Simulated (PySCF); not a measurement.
Precursor series Zr OH-H. Gas-phase values, no solvent. One relaxed conformer stands for each flexible species; it need not be the lowest. In the def2 sets, heavy atoms carry core potentials. All members: neutral, multiplicity 1. Level: TPSSh-D3(BJ)/def2-TZVP // PBE-D3(BJ)/def2-SVP (PySCF), beside PBE-D3(BJ)/def2-TZVP // PBE-D3(BJ)/def2-SVP (PySCF) at the same geometries.  Orbital energies are measured against the vacuum level.

```tsv
species	HOMO, PBE (eV)	HOMO, TPSSh-D3(BJ) (eV)
[Zr(H)4]	-7.20	-7.96
[Zr(OH)4]	-6.77	-7.51
[Zr(OH)(H)3]	-6.70	withheld
[Zr(OH)2(H)2]	-6.30	-7.04
[Zr(OH)3(H)]	-6.23	-6.93
```

**Question.** Fit y = a + b·x, y being the HOMO at the first level, to the 4 complete rows by least squares, with x = the PBE value in eV. Give a, b and the rms residual, and predict the withheld value.

**Answer.** Means of the 4 rows: x̄ = -6.625, ȳ = -7.36 eV. Σ(x − x̄)² = 0.6133 and Σ(x − x̄)(y − ȳ) = 0.6406, so b = 1.045 and a = ȳ − b·x̄ = -0.437 eV. The rms residual is 0.013 eV. At x = -6.7 the line gives -7.44 eV. The run for [Zr(OH)(H)3] gave -7.45 eV, so the line is off by 0.01 eV, within twice the rms residual.

Codes: PySCF.
